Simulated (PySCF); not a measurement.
Gas-phase reaction: SnH₂ + 2 I₂ → SnI₄ + 2 H

Method: PySCF energies plus ideal-gas RRHO corrections (1 bar). † marks an energy on the PBE0/def2-TZVP geometry and frequencies; other levels use their own. CCSD(T) freezes the core. Open shells (unrestricted): H (multiplicity 2); the rest are closed-shell singlets. B3LYP is the form with VWN-RPA correlation. I, Sn: scalar-relativistic def2 core potential, no spin-orbit coupling. SnH₂: computed as isolated molecules; such fragments, hydroxides, amides, oligomers or adducts are transient or little studied in the gas. CCSD(T) isn't extrapolated to the basis-set limit. The harmonic model lacks anharmonicity and excited electronic states, which grow with temperature; levels with a mode under 35 cm⁻¹ are left out. Soft modes under 120 cm⁻¹ make the harmonic entropy rough for SnI₄.

| level | ΔE electronic, kJ | ΔH°(298 K), kJ | ΔS°(298 K), J/K | ΔG°(1600 K), kJ |
|---|---|---|---|---|
| B3LYP/def2-TZVP† | 21 | 8 | -72 | 81 |
| CCSD(T)/def2-SVP† | -64 | -77 | -72 | -4 |
| M06-2X/def2-TZVP† | -72 | -85 | -72 | -12 |
| PBE/def2-TZVP† | -23 | -36 | -72 | 37 |
| PBE0/def2-TZVP | -46 | -59 | -72 | 14 |
ΔH° is lowest at M06-2X/def2-TZVP† and highest at B3LYP/def2-TZVP†. No reference value is set beside these.
